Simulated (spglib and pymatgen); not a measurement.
```cif
data_O16P4Sm4
_chemical_formula_sum 'Sm4 P4 O16'
_space_group_name_H-M_alt 'I41/amd :1'
_space_group_IT_number 141
_space_group_name_Hall 'I 4bw 2bw -1bw'
_cell_length_a 7.02049
_cell_length_b 7.02049
_cell_length_c 6.14169
_cell_angle_alpha 90.000
_cell_angle_beta 90.000
_cell_angle_gamma 90.000
loop_
_atom_site_label
_atom_site_type_symbol
_atom_site_symmetry_multiplicity
_atom_site_Wyckoff_symbol
_atom_site_fract_x
_atom_site_fract_y
_atom_site_fract_z
_atom_site_occupancy
Sm1 Sm 4 a 0.00000 0.00000 0.00000 1
P1 P 4 b 0.00000 0.00000 0.50000 1
O1 O 16 h 0.32764 0.00000 0.09505 1
```

Task: Describe the stacking of atomic layers parallel to (100) and the surface mesh of an ideal cut.

Result: Surface mesh 6.142 Å × 7.020 Å, angle 90.0°, area 43.12 Å². The stacking repeats (up to a lateral shift) every 3.510 Å. Layers (atoms within 0.1 Å grouped), per mesh:

```
layer  height (Å)      atoms  gap to next (Å)
-----  ----------  ---------  ---------------
1            0.00  O4 P2 Sm2             1.21
2            1.21         O2             1.09
3            2.30         O2             1.21
```

Coordinates from mp-1102486 of the Materials Project (computed, not measured). (spglib and pymatgen; tolerance 0.01 Å.)
